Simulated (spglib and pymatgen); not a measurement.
Simulated powder pattern, Cu Kα1, λ = 1.54056 Å (kinematic, ideal powder, no thermal factors, no anomalous dispersion; the 14 strongest lines at most, above 1 %, up to 2θ = 90°):

```tsv
2θ (°)	I/Imax (%)
19.91	38
22.84	50
25.24	100
26.10	41
28.68	63
29.64	98
29.66	83
29.70	47
30.30	51
31.20	44
32.98	71
35.81	37
43.47	40
47.26	45
```

**Question.** To which candidate does the pattern belong?
A) BaCdP2O7, P-1 (No. 2), a = 5.7405 Å, b = 7.1760 Å, c = 7.7748 Å, α = 78.42°, β = 89.42°, γ = 86.38°
B) KMn(PO3)3, P-6c2 (No. 188), a = b = 6.7604 Å, c = 10.1844 Å, α = β = 90.00°, γ = 120.00°
C) BaMnP2O7, P-1 (No. 2), a = 5.4420 Å, b = 7.2351 Å, c = 7.5891 Å, α = 102.32°, β = 91.13°, γ = 93.74°
D) BaCrP2O7, P-1 (No. 2), a = 5.4399 Å, b = 7.5567 Å, c = 7.6925 Å, α = 103.22°, β = 90.97°, γ = 94.47°

**Answer.** C, BaMnP2O7, P-1 (No. 2), a = 5.4420 Å, b = 7.2351 Å, c = 7.5891 Å, α = 102.32°, β = 91.13°, γ = 93.74°

Other candidates: BaCdP2O7, DFT-relaxed, Materials Project mp-6695; KMn(PO3)3, DFT-relaxed, Materials Project mp-1211527; BaCrP2O7, DFT-relaxed, Materials Project mp-19110.

Structure: Materials Project mp-19194, relaxed with DFT. By spglib and pymatgen, symprec 0.01 Å.
